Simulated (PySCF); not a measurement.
PySCF job for BH3OSe, SMILES OB[SeH], TDA-LC-ωPBE/def2-SVPD. The structure is a stationary point at PBE0-D3(BJ)/def2-TZVP. Other conformers were not sampled.

```python
import numpy as np
from pyscf import gto, scf, dft, tdscf

mol = gto.M(
    atom='''
    B    -0.57636030   -1.10262031    0.00000000
    H    -1.75760557   -1.27107538    0.00000000
    O     0.22635169   -2.18521323    0.00000000
    H     1.16771309   -1.99415088    0.00000000
    Se    0.00608888    0.75784615    0.00000000
    H     1.45385851    0.49326454    0.00000000
    ''',
    basis='def2-SVPD',
    charge=0,
    spin=0,
    symmetry=True,
    max_memory=1600,
    verbose=4,
)
mf = dft.RKS(mol, xc='lc_wpbe').density_fit(auxbasis='def2-universal-jkfit')
mf.grids.level = 3
mf.conv_tol = 1e-9
mf.max_cycle = 100
mf.kernel()
mf.grids = dft.Grids(mol).set(level=1).build(with_non0tab=True)  # coarser grid for the response kernel
td = tdscf.TDA(mf)
td.singlet = True
td.nstates = 10
td.conv_tol = 1e-4
td.kernel(x0=td.get_init_guess(mf, 15))
td.analyze()
tt = tdscf.TDA(mf)
tt.singlet = False
tt.nstates = 4
tt.conv_tol = 1e-4
tt.kernel(x0=tt.get_init_guess(mf, 9))
tt.analyze(verbose=3)
```

Program output:

```
PySCF version 2.14.0

[INPUT] verbose = 4
[INPUT] num. atoms = 6
[INPUT] num. electrons = 50
[INPUT] charge = 0
[INPUT] spin (= nelec alpha-beta = 2S) = 0
[INPUT] symmetry True subgroup None
[INPUT] Mole.unit = angstrom
[INPUT] Symbol           X                Y                Z      unit          X                Y                Z       unit  Magmom
[INPUT]  1 B     -0.576360300000  -1.102620310000   0.000000000000 AA   -1.089163116072  -2.083650405283   0.000000000000 Bohr   0.0
[INPUT]  2 H     -1.757605570000  -1.271075380000   0.000000000000 AA   -3.321393162310  -2.401984351877   0.000000000000 Bohr   0.0
[INPUT]  3 O      0.226351690000  -2.185213230000   0.000000000000 AA    0.427742701932  -4.129454528476   0.000000000000 Bohr   0.0
[INPUT]  4 H      1.167713090000  -1.994150880000   0.000000000000 AA    2.206657932170  -3.768399014260   0.000000000000 Bohr   0.0
[INPUT]  5 Se     0.006088880000   0.757846150000   0.000000000000 AA    0.011506315605   1.432121668056   0.000000000000 Bohr   0.0
[INPUT]  6 H      1.453858510000   0.493264540000   0.000000000000 AA    2.747394407768   0.932134887560   0.000000000000 Bohr   0.0

nuclear repulsion = 148.468604240207
point group symmetry = Cs
symmetry origin: [-1.13383570e-09 -3.77945355e-10  0.00000000e+00]
symmetry axis x: [1.00000000e+00 1.66731748e-09 0.00000000e+00]
symmetry axis y: [-1.66731748e-09  1.00000000e+00  0.00000000e+00]
symmetry axis z: [0. 0. 1.]
num. orbitals of irrep A' = 76
num. orbitals of irrep A" = 32
number of shells = 44
number of NR pGTOs = 176
number of NR cGTOs = 108
basis = def2-SVPD
ecp = {}


******** <class 'pyscf.df.df_jk.DFSymAdaptedRKS'> ********
method = DFSymAdaptedRKS
initial guess = minao
damping factor = 0
level_shift factor = 0
DIIS = <class 'pyscf.scf.diis.CDIIS'>
diis_start_cycle = 1
diis_space = 8
diis_damp = 0
SCF conv_tol = 1e-09
SCF conv_tol_grad = None
SCF max_cycles = 100
direct_scf = False
XC library pyscf.dft.libxc version 7.1.2
    S. Lehtola, C. Steigemann, M. J. T. Oliveira, and M. A. L. Marques,  SoftwareX 7, 1–5 (2018)
XC functionals = lc_wpbe
    O. A. Vydrov and G. E. Scuseria,  J. Chem. Phys. 125, 234109 (2006)
radial grids:
    Treutler-Ahlrichs [JCP 102, 346 (1995); DOI:10.1063/1.469408] (M4) radial grids

becke partition: Becke, JCP 88, 2547 (1988); DOI:10.1063/1.454033
pruning grids: <function nwchem_prune>
grids dens level: 3
symmetrized grids: True
atomic radii adjust function: <function treutler_atomic_radii_adjust>
small_rho_cutoff = 0
Freeze 0 electrons in irreps []
    50 free electrons in irreps A' A"
Set gradient conv threshold to 3.16228e-05
Initial guess from minao.
tot grids = 77976
Create RSH-DF object <pyscf.df.df.DF object> for omega=0.4
******** <class 'pyscf.df.df.DF'> ********
auxbasis = auxmol.basis = def2-universal-jkfit
init E= -2502.02787485833
HOMO (A") = -0.335196180325201  LUMO (A") = -0.0098433356062384  gap/eV = 8.85330
cycle= 1 E= -2502.66704737618  delta_E= -0.639  |g|= 0.601  |ddm|= 2.78
HOMO (A") = -0.359707904906987  LUMO (A') = 0.0406529122962445  gap/eV = 10.89437
cycle= 2 E= -2502.68080588574  delta_E= -0.0138  |g|= 0.61  |ddm|= 1.03
HOMO (A") = -0.36831969137384  LUMO (A') = 0.0461746310084665  gap/eV = 11.27897
cycle= 3 E= -2502.74514044008  delta_E= -0.0643  |g|= 0.0598  |ddm|= 0.507
HOMO (A") = -0.371563729380874  LUMO (A') = 0.0513770816656107  gap/eV = 11.50881
cycle= 4 E= -2502.74614107448  delta_E= -0.001  |g|= 0.0153  |ddm|=  0.1
HOMO (A") = -0.370347374170393  LUMO (A') = 0.0510940952645287  gap/eV = 11.46801
cycle= 5 E= -2502.74626013531  delta_E= -0.000119  |g|= 0.00368  |ddm|= 0.0371
HOMO (A") = -0.370430212492201  LUMO (A') = 0.0510717620878376  gap/eV = 11.46965
cycle= 6 E= -2502.74626667764  delta_E= -6.54e-06  |g|= 0.00157  |ddm|= 0.00961
HOMO (A") = -0.370397992548496  LUMO (A') = 0.0510576996562357  gap/eV = 11.46839
cycle= 7 E= -2502.74626757218  delta_E= -8.95e-07  |g|= 0.00042  |ddm|= 0.00274
HOMO (A") = -0.370450336565398  LUMO (A') = 0.0510530991646188  gap/eV = 11.46969
cycle= 8 E= -2502.74626766086  delta_E= -8.87e-08  |g|= 0.000126  |ddm|= 0.000983
HOMO (A") = -0.370438189643884  LUMO (A') = 0.0510512924013429  gap/eV = 11.46931
cycle= 9 E= -2502.74626767039  delta_E= -9.53e-09  |g|= 3.62e-05  |ddm|= 0.000316
HOMO (A") = -0.37043793366598  LUMO (A') = 0.0510533522407832  gap/eV = 11.46936
cycle= 10 E= -2502.74626767154  delta_E= -1.16e-09  |g|= 1.18e-05  |ddm|= 0.0001
HOMO (A") = -0.370437763577992  LUMO (A') = 0.0510531027705823  gap/eV = 11.46935
cycle= 11 E= -2502.74626767174  delta_E= -1.91e-10  |g|= 3.23e-06  |ddm|= 4.49e-05
HOMO (A") = -0.370437564293359  LUMO (A') = 0.0510530820469008  gap/eV = 11.46934
Extra cycle  E= -2502.74626767174  delta_E= -7.28e-12  |g|= 2.15e-06  |ddm|= 7.8e-06
converged SCF energy = -2502.74626767174
tot grids = 25112


******** <class 'pyscf.tdscf.rks.TDA'> for <class 'pyscf.df.df_jk.DFSymAdaptedRKS'> ********
nstates = 10 singlet
deg_eia_thresh = 1.000e-03
wfnsym = None
conv_tol = 0.0001
eigh lindep = 1e-12
eigh level_shift = 0
eigh max_cycle = 100


Excitation energies (eV)
[5.93202809 6.63141774 6.92909662 7.12667366 7.72080576 7.88696053
 8.09877993 8.51966778 8.63146455 8.86171388]

** Singlet excitation energies and oscillator strengths **
Excited State   1:   A"      5.93203 eV    209.01 nm  f=0.0052
      25 -> 26       -0.41201
      25 -> 28        0.13592
      25 -> 29        0.20712
      25 -> 30        0.47959
      25 -> 33       -0.11558
Excited State   2:   A'      6.63142 eV    186.96 nm  f=0.1606
      24 -> 30       -0.10728
      24 -> 38       -0.10201
      25 -> 27        0.66502
Excited State   3:   A"      6.92910 eV    178.93 nm  f=0.0013
      23 -> 27        0.14075
      24 -> 27        0.67490
Excited State   4:   A"      7.12667 eV    173.97 nm  f=0.0797
      25 -> 26        0.48595
      25 -> 28        0.33335
      25 -> 30        0.20978
      25 -> 33       -0.25703
      25 -> 38        0.14647
Excited State   5:   A"      7.72081 eV    160.58 nm  f=0.0014
      25 -> 26        0.19357
      25 -> 28       -0.51337
      25 -> 30        0.30812
      25 -> 32        0.13303
      25 -> 35        0.23250
Excited State   6:   A'      7.88696 eV    157.20 nm  f=0.0146
      24 -> 26        0.53388
      24 -> 29       -0.15658
      24 -> 30       -0.37520
      25 -> 27       -0.10043
Excited State   7:   A"      8.09878 eV    153.09 nm  f=0.0466
      25 -> 28       -0.10738
      25 -> 29        0.64659
      25 -> 30       -0.13968
      25 -> 33        0.13180
Excited State   8:   A'      8.51967 eV    145.53 nm  f=0.0254
      24 -> 30       -0.16409
      25 -> 31       -0.64561
Excited State   9:   A'      8.63146 eV    143.64 nm  f=0.0242
      24 -> 26        0.35054
      24 -> 28       -0.14314
      24 -> 30        0.45862
      24 -> 32        0.10238
      24 -> 33       -0.16961
      24 -> 35        0.15761
      25 -> 31       -0.19658
Excited State  10:   A"      8.86171 eV    139.91 nm  f=0.0045
      21 -> 27        0.10950
      23 -> 27       -0.56074
      24 -> 27        0.10938
      25 -> 32        0.29555
      25 -> 33        0.15114

** Transition electric dipole moments (AU) **
state          X           Y           Z        Dip. S.      Osc.
  1        -0.0000      0.0000     -0.1885      0.0355      0.0052
  2         0.2878      0.9517     -0.0000      0.9886      0.1606
  3         0.0000      0.0000     -0.0865      0.0075      0.0013
  4         0.0000      0.0000      0.6757      0.4566      0.0797
  5        -0.0000     -0.0000      0.0864      0.0075      0.0014
  6        -0.2732      0.0282     -0.0000      0.0754      0.0146
  7         0.0000      0.0000     -0.4848      0.2350      0.0466
  8        -0.0003     -0.3488      0.0000      0.1217      0.0254
  9         0.1637      0.2963      0.0000      0.1146      0.0242
 10         0.0000     -0.0000     -0.1434      0.0206      0.0045

** Transition velocity dipole moments (imaginary part, AU) **
state          X           Y           Z        Dip. S.      Osc.
  1        -0.0000      0.0000     -0.0766      0.0059      0.0180
  2         0.0338      0.1097      0.0000      0.0132      0.0361
  3         0.0000      0.0000     -0.0298      0.0009      0.0023
  4         0.0000      0.0000      0.1611      0.0260      0.0661
  5        -0.0000     -0.0000     -0.0464      0.0022      0.0051
  6        -0.0394      0.0793     -0.0000      0.0078      0.0181
  7         0.0000      0.0000     -0.1180      0.0139      0.0312
  8         0.0004     -0.1200      0.0000      0.0144      0.0306
  9         0.0290      0.0574      0.0000      0.0041      0.0087
 10         0.0000     -0.0000     -0.0744      0.0055      0.0113

** Transition magnetic dipole moments (imaginary part, AU) **
state          X           Y           Z
  1         0.2545     -0.5044     -0.0000
  2         0.0000      0.0000      0.2099
  3        -1.0239      0.8320     -0.0000
  4        -0.4313     -0.1505     -0.0000
  5        -0.5832     -0.0532      0.0000
  6         0.0000     -0.0000     -0.8687
  7         0.2761     -0.0648     -0.0000
  8         0.0000     -0.0000      0.0892
  9         0.0000      0.0000     -0.4533
 10         0.1089     -0.9672     -0.0000


******** <class 'pyscf.tdscf.rks.TDA'> for <class 'pyscf.df.df_jk.DFSymAdaptedRKS'> ********
nstates = 4 triplet
deg_eia_thresh = 1.000e-03
wfnsym = None
conv_tol = 0.0001
eigh lindep = 1e-12
eigh level_shift = 0
eigh max_cycle = 100


Excitation energies (eV)
[5.40129275 5.48247507 6.2820683  6.84284251]

** Triplet excitation energies and oscillator strengths **
Excited State   1:   A"      5.40129 eV    229.55 nm  f=0.0000
Excited State   2:   A'      5.48248 eV    226.15 nm  f=0.0000
Excited State   3:   A"      6.28207 eV    197.36 nm  f=0.0000
Excited State   4:   A"      6.84284 eV    181.19 nm  f=0.0000
```

The run converged.

Cost: roughly 50 core-seconds.
